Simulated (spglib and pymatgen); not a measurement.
**CaFeO$_{3}$: a form to analyse**

Space group P2₁/c (No. 14); a = 5.3710 Å, b = 5.5028 Å, c = 9.2729 Å, α = γ = 90.00°, β = 124.22°

```csv
atom,site,symmetry,x,y,z
Ca,4e,1,0.2375,0.5494,0.2485
Fe,2d,-1,0.5000,0.0000,0.5000
Fe,2a,-1,0.0000,0.0000,0.0000
O,4e,1,0.6696,0.4847,0.2448
O,4e,1,0.2450,0.3006,0.4584
O,4e,1,0.8396,0.2890,0.0405
```

Q: List the spots of the zero-order Laue zone for the beam along [011].

A: one of each Friedel pair, out to 0.77 1/Å (kinematic intensities, thin crystal, no double diffraction; above 0.5 % of the strongest):

```json
[
 {"hkl": "100", "g (1/Å)": "0.225", "d (Å)": "4.441", "I (%)": "0.7"},
 {"hkl": "1 1 -1", "g (1/Å)": "0.260", "d (Å)": "3.843", "I (%)": "2.7"},
 {"hkl": "1 -1 1", "g (1/Å)": "0.366", "d (Å)": "2.734", "I (%)": "67"},
 {"hkl": "1 2 -2", "g (1/Å)": "0.430", "d (Å)": "2.326", "I (%)": "1.4"},
 {"hkl": "2 1 -1", "g (1/Å)": "0.432", "d (Å)": "2.314", "I (%)": "5.9"},
 {"hkl": "0 2 -2", "g (1/Å)": "0.447", "d (Å)": "2.235", "I (%)": "11"},
 {"hkl": "200", "g (1/Å)": "0.450", "d (Å)": "2.221", "I (%)": "10"},
 {"hkl": "2 2 -2", "g (1/Å)": "0.520", "d (Å)": "1.922", "I (%)": "100"},
 {"hkl": "1 -2 2", "g (1/Å)": "0.563", "d (Å)": "1.776", "I (%)": "1.6"},
 {"hkl": "2 -1 1", "g (1/Å)": "0.565", "d (Å)": "1.771", "I (%)": "2.1"},
 {"hkl": "1 3 -3", "g (1/Å)": "0.634", "d (Å)": "1.577", "I (%)": "18"},
 {"hkl": "3 1 -1", "g (1/Å)": "0.638", "d (Å)": "1.567", "I (%)": "37"},
 {"hkl": "2 3 -3", "g (1/Å)": "0.674", "d (Å)": "1.483", "I (%)": "1.3"},
 {"hkl": "300", "g (1/Å)": "0.675", "d (Å)": "1.480", "I (%)": "0.5"},
 {"hkl": "2 -2 2", "g (1/Å)": "0.731", "d (Å)": "1.367", "I (%)": "35"},
 {"hkl": "1 -3 3", "g (1/Å)": "0.775", "d (Å)": "1.291", "I (%)": "4.7"}
]
```

Coordinates from mp-1272846 of the Materials Project (computed, not measured). Analysis: spglib and pymatgen, 0.01 Å.
